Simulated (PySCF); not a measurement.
Gas-phase reaction: 2 C2H5OH → COOH + 4 H + C3H7 (n-propyl)

Energies from PySCF (xtb for GFN2), thermal terms from the rigid-rotor harmonic-oscillator model, ideal gas at 1 bar. The comparison is the NASA 1993 polynomial table, which mixes measured and estimated data. After a fit of one offset per element over all species, the range-separated, M06-2X, PBE0/def2-QZVP and CCSD(T)/def2-TZVPP enthalpies, where run, lie to one side of the table for COOH (+33 kJ/mol): a fault of the table's entry, another state or a shared error of the levels is possible; this was not checked at source. S°(298 K) at PBE0/def2-TZVP differs from the NASA 1993 table for C2H5OH (-11 J/mol/K); whether the harmonic model or the table's entry is off was not settled. † marks an energy on the PBE0/def2-TZVP geometry and frequencies; other levels use their own. CCSD(T) freezes the core. 6-31G* has spherical d functions here. Open shells (unrestricted): COOH (multiplicity 2), H (multiplicity 2), C3H7 (n-propyl) (multiplicity 2); the rest are closed-shell singlets. GFN2 has no spin-polarisation term. B3LYP is the form with VWN-RPA correlation. No R ln 2 is added for the mirror-image form of C2H5OH, C3H7 (n-propyl). CCSD(T) isn't extrapolated to the basis-set limit. The harmonic model lacks anharmonicity and excited electronic states, which grow with temperature; levels with a mode under 35 cm⁻¹ are left out. Internal rotation in C2H5OH, COOH, C3H7 (n-propyl) is treated as a harmonic vibration of one conformer, which makes the entropy rough. The table's entry may be an old estimate for COOH, C3H7 (n-propyl) (not checked at source). Warning, point group unlike the PBE0 one: C3H7 (n-propyl) (GFN2-xTB).

ΔH° and ΔS° at 298 K: table 1229 kJ, 439 J/K; B3LYP/6-31G* 1224 kJ, 460 J/K; CCSD(T)/def2-SVP† 1185 kJ, 460 J/K; GFN2-xTB 1521 kJ, 467 J/K; HF/6-31G* 926 kJ, 458 J/K; M06-2X/def2-TZVP† 1250 kJ, 460 J/K.

With the heat capacities included, give log10 K at 500, 600, 800, 1000, 1200 K for each.


```json
[
 {"T (K)": "500", "table": "-105.1", "B3LYP/6-31G*": "-103.4", "CCSD(T)/def2-SVP†": "-99.4", "GFN2-xTB": "-134.1", "HF/6-31G*": "-72.4", "M06-2X/def2-TZVP†": "-106.1"},
 {"T (K)": "600", "table": "-83.5", "B3LYP/6-31G*": "-81.8", "CCSD(T)/def2-SVP†": "-78.5", "GFN2-xTB": "-107.3", "HF/6-31G*": "-56.0", "M06-2X/def2-TZVP†": "-84.1"},
 {"T (K)": "800", "table": "-56.3", "B3LYP/6-31G*": "-54.7", "CCSD(T)/def2-SVP†": "-52.3", "GFN2-xTB": "-73.8", "HF/6-31G*": "-35.4", "M06-2X/def2-TZVP†": "-56.5"},
 {"T (K)": "1000", "table": "-39.8", "B3LYP/6-31G*": "-38.4", "CCSD(T)/def2-SVP†": "-36.4", "GFN2-xTB": "-53.5", "HF/6-31G*": "-22.9", "M06-2X/def2-TZVP†": "-39.8"},
 {"T (K)": "1200", "table": "-28.9", "B3LYP/6-31G*": "-27.4", "CCSD(T)/def2-SVP†": "-25.8", "GFN2-xTB": "-40.0", "HF/6-31G*": "-14.5", "M06-2X/def2-TZVP†": "-28.6"}
]
```
Ten kJ in ΔG° is worth 1.04 decades in K at 500 K and 0.44 at 1200 K. Holding ΔH° and ΔS° at their 298 K values would give -30.6 (table), -29.2 (B3LYP/6-31G*), -27.6 (CCSD(T)/def2-SVP†) at 1200 K.
